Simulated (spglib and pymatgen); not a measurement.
# Nb₂P₅ in Pnma

```cif
data_Nb8P20
_chemical_formula_sum 'Nb8 P20'
_space_group_name_H-M_alt 'Pnma'
_space_group_IT_number 62
_space_group_name_Hall '-P 2ac 2n'
_cell_length_a 16.75446
_cell_length_b 3.39206
_cell_length_c 7.93228
_cell_angle_alpha 90.000
_cell_angle_beta 90.000
_cell_angle_gamma 90.000
loop_
_atom_site_label
_atom_site_type_symbol
_atom_site_symmetry_multiplicity
_atom_site_Wyckoff_symbol
_atom_site_fract_x
_atom_site_fract_y
_atom_site_fract_z
_atom_site_occupancy
Nb1 Nb 4 c 0.27388 0.25000 0.17309 1
Nb2 Nb 4 c 0.09487 0.25000 0.16470 1
P1 P 4 c 0.18529 0.75000 0.34649 1
P2 P 4 c 0.31496 0.25000 0.49704 1
P3 P 4 c 0.04002 0.25000 0.46306 1
P4 P 4 c 0.11481 0.25000 0.68394 1
P5 P 4 c 0.02240 0.25000 0.87865 1
```

**Question.** Decompose the zone-centre vibrations into irreducible representations and say which are IR or Raman active.

**Answer.** Point group mmm, 28 atoms in the primitive cell, 84 modes. Γ = 14Ag + 7B1g + 14B2g + 7B3g + 7Au + 14B1u + 7B2u + 14B3u. Acoustic: B1u + B2u + B3u. IR active: 13B1u + 6B2u + 13B3u. Raman active: 14Ag + 7B1g + 14B2g + 7B3g. Silent: 7Au. (Labels as in phonopy's character tables, standard setting.)

The structure is the DFT-relaxed one (GGA, GGA+U or r2SCAN) of Materials Project entry mp-27672. Worked out with spglib and pymatgen to 0.01 Å.
